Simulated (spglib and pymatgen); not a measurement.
Space group Pnma (No. 62); a = 6.482 Å, b = 3.897 Å, c = 7.402 Å, α = 90.00°, β = 90.00°, γ = 90.00°

```json
[
 {"atom": "Hf", "site": "4c", "symmetry": ".m.", "x": "0.0200", "y": "0.2500", "z": "0.3145"},
 {"atom": "Si", "site": "4c", "symmetry": ".m.", "x": "0.2264", "y": "0.7500", "z": "0.1163"},
 {"atom": "Rh", "site": "4c", "symmetry": ".m.", "x": "0.1493", "y": "0.2500", "z": "0.9333"}
]
```

In the conventional cell, repeated periodically, the Hf atom at (0.0200, 0.2500, 0.3145) of the first cell is removed; no atom relaxes.

Problem. What space group results, and how do the sites split?

Solution. Monoclinic, point group m (order 2, from 8), Pearson symbol mP11. Sites in one of the equivalent settings:

Space group Pm (No. 6); a = 6.4822 Å, b = 3.8968 Å, c = 7.4021 Å, α = β = γ = 90.00°

```tsv
atom	site	symmetry	x	y	z
Hf	1a	m	0.5200	0.0000	0.1855
Hf	1b	m	0.4800	0.5000	0.8145
Hf	1b	m	0.9800	0.5000	0.6855
Si	1a	m	0.7736	0.0000	0.8837
Si	1b	m	0.2264	0.5000	0.1163
Si	1b	m	0.7264	0.5000	0.3837
Si	1a	m	0.2736	0.0000	0.6163
Rh	1b	m	0.8507	0.5000	0.0667
Rh	1a	m	0.1493	0.0000	0.9333
Rh	1a	m	0.6493	0.0000	0.5667
Rh	1b	m	0.3507	0.5000	0.4333
```

The structure is the DFT-relaxed one (GGA, GGA+U or r2SCAN) of Materials Project entry mp-13472. (spglib and pymatgen; tolerance 0.01 Å.)
